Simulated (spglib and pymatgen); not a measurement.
```xyz
12
Lattice="6.9140 0.0000 0.0000 0.0000 3.4958 0.0000 0.0000 0.0000 8.1530" Properties=species:S:1:pos:R:3 pbc="T T T"
Hf     0.2913     0.8740     5.4354
Hf     6.6227     2.6219     2.7176
Hf     3.1657     2.6219     1.3589
Hf     3.7483     0.8740     6.7941
Si     1.7706     0.8740     2.9362
Si     5.1434     2.6219     5.2168
Si     1.6864     2.6219     7.0127
Si     5.2276     0.8740     1.1403
W      0.9224     0.8740     0.4951
W      5.9916     2.6219     7.6580
W      2.5346     2.6219     4.5716
W      4.3794     0.8740     3.5815
```

**Question.** Reduce this cell to its standard setting and name the space group.

**Answer.** Orthorhombic, point group mmm, Pearson symbol oP12; the primitive cell holds 12 atoms. Sites, in one of the equivalent choices of origin:

Space group Pnma (No. 62); a = 6.914 Å, b = 3.496 Å, c = 8.153 Å, α = 90.00°, β = 90.00°, γ = 90.00°

```tsv
atom	site	symmetry	x	y	z
Hf	4c	.m.	0.0421	0.2500	0.6667
Si	4c	.m.	0.2561	0.2500	0.3601
W	4c	.m.	0.1334	0.2500	0.0607
```

The structure is the DFT-relaxed one (GGA, GGA+U or r2SCAN) of Materials Project entry mp-1102732. Analysis: spglib and pymatgen, 0.01 Å.
